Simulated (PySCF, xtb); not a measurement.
CH₇FN₂Si₂, SMILES N[Si@H]1NC[Si@H]1F.

GFN2-xTB in xtb at its own geometry gives an orbital gap of 4.29 eV and a dipole moment of 2.39 D.

Coordinates come from a B3LYP-D3(BJ)/def2-SVP optimisation. The structure was generated by enumeration; whether it is a known compound was not checked. One conformer was computed; it need not be the lowest.

What does CAM-B3LYP/def2-TZVP run with PySCF give? (Estimate from the structure and the level; the computed values follow.)

gap 8.83 eV (levels -8.10 and 0.74 eV), dipole 1.69 D.
